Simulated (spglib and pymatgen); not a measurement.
A powder of NbCrSi is hexagonal.

Simulated powder pattern, Ag Kα, λ = 0.560885 Å (kinematic, ideal powder, no thermal factors, no anomalous dispersion; the 18 strongest lines at most, above 1 %, up to 2θ = 30°):

```
2θ (°)  I/Imax (%)
------  ----------
9.68            17
11.18          9.5
11.18          4.9
13.71           94
14.81          100
16.80           21
17.72          6.9
19.44           16
20.22           16
21.76          4.1
22.47           27
24.51          6.1
24.52           19
25.80           11
26.41           21
28.18          5.6
28.19           11
29.86           15
```

Index the lines and give the lattice centring and cell parameters.

Centring P, a = b = 6.651 Å, c = 3.322 Å, α = β = 90.00°, γ = 120.00°. Lines: 9.68° (1 1 -2 0), 11.18° (2 0 -2 0), 11.18° (1 0 -1 1), 13.71° (1 1 -2 1), 14.81° (2 0 -2 1)+(2 1 -3 0), 16.80° (3 0 -3 0), 17.72° (2 1 -3 1), 19.44° (0002), 20.22° (3 1 -4 0), 21.76° (1 1 -2 2), 22.47° (3 1 -4 1)+(4 0 -4 0), 24.51° (4 0 -4 1)+(3 2 -5 0), 24.52° (2 1 -3 2), 25.80° (3 0 -3 2), 26.41° (3 2 -5 1), 28.18° (5 0 -5 0), 28.19° (3 1 -4 2), 29.86° (5 0 -5 1)+(4 2 -6 0). The structure behind the pattern has space group P-62m (No. 189); the lines alone need not fix it.

Coordinates from mp-9916 of the Materials Project (computed, not measured). Worked out with spglib and pymatgen to 0.01 Å.
